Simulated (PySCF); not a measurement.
C2H2, SMILES [C]=C (connectivity only; charge and spin as stated), neutral, multiplicity 1. Coordinates come from a PBE-D3(BJ)/def2-TZVPD optimisation. The isomer is the one that the SMILES or the coordinates give; other isomers of the formula were not compared.

These are PBE-D3(BJ)/def2-TZVPD (PySCF) values and carry that method's errors.

Harmonic wavenumbers (cm⁻¹): 218, 692, 1150, 1671, 3048, 3123. Rotational constants (GHz): 282.2, 39.32, 34.51; symmetry number 2.

Work out the zero-point energy and the ideal-gas rigid-rotor harmonic-oscillator thermochemistry at 298.15 K and 1 atm.

ZPE = ½ Σ hcν = ½ × 9902 cm⁻¹ = 14.15 kcal/mol. H − E(el) = 16.95 kcal/mol. Entropy in cal/(mol K): translation 35.71, rotation 16.00, vibration 2.35, total 54.06. G − E(el) = 0.83 kcal/mol. Cp = 10.89 cal/(mol K).
